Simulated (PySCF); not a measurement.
Gas-phase reaction: 3 SiO₂ → Si₃O₃ + O₃

Energies from PySCF (xtb for GFN2), thermal terms from the rigid-rotor harmonic-oscillator model, ideal gas at 1 bar. † marks an energy on the PBE0/def2-TZVP geometry and frequencies; other levels use their own. CCSD(T) freezes the core. All species are closed-shell singlets. B3LYP is the form with VWN-RPA correlation. Si₃O₃: computed as isolated molecules; such fragments, hydroxides, amides, oligomers or adducts are transient or little studied in the gas. CCSD(T) isn't extrapolated to the basis-set limit. Strong static correlation: O₃. Warning, large T1 diagnostic: O₃, SiO₂ (CCSD(T)/def2-TZVPP†).

CCSD(T)/def2-TZVPP† gives ΔH°(298 K) = 215 kJ.

### Question
What do B3LYP/def2-TZVP†, GFN2-xTB, HF/def2-TZVP† give?

### Answer
B3LYP/def2-TZVP†: 229 kJ; GFN2-xTB: 1036 kJ; HF/def2-TZVP†: 234 kJ. For scale, ΔH°(298 K) is 215 kJ at this level, 183 kJ at ωB97M-V/def2-TZVP†, and runs from 98 to 1036 kJ over the 20 levels computed.
